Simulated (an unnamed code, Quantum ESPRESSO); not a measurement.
**One structure in several programs: YSI (P1, 3 atoms in the cell)**

Self-consistent single point.

```
CELL_PARAMETERS angstrom
      4.54373     0.00000     0.00000
     -2.27187     3.93499     0.00000
      0.00000     0.00000     5.14258
ATOMIC_POSITIONS crystal
  Y  0.00478 0.00802 0.01094
  S  0.33640 0.66848 0.99976
  I  0.65882 0.32350 0.48929
```

Shared settings, as the unnamed code writes them: kpoints.mp_grid.grid = 4 4 4; magnetization.spin_orbit = true; scf.occupations.method = fermi_dirac; scf.occupations.width = 0.02 eV. Potentials and cutoffs stand in the table.

| code | model | pressure (GPa) | largest force (eV/Å) | gap on the mesh (eV) | cutoff |
|---|---|---|---|---|---|
| unnamed code | PBEsol with spin-orbit coupling, PAW files made with PBE | -2.51 | 0.237 | 1.160 | default |
| Quantum ESPRESSO | PBEsol, spin-orbit coupling, PseudoDojo fully relativistic norm-conserving (PBESOL) pseudopotentials | -2.48 | 0.238 | 1.157 | 75 Ry |

Size of the force on each atom (eV/Å): Sizes of forces hide their directions.

```json
[
 {"code": "unnamed code", "Y1": "0.237", "S2": "0.202", "I3": "0.055"},
 {"code": "Quantum ESPRESSO", "Y1": "0.238", "S2": "0.202", "I3": "0.055"}
]
```

Gaps are read on the mesh.

The spread over the programs that give each value: pressure within 0.03 GPa; largest force within 0.001 eV/Å; gap on the mesh within 0.003 eV.

The unnamed code's pressure is given at a fixed set of plane waves, as the other plane-wave codes print theirs.

The starting cell comes from a database of computed structures (which also holds hypothetical and non-ambient phases and stackings), without a prior relaxation at this level. Its atoms were displaced at random from the sites of space group no. 187.

Keys are those of the unnamed code.
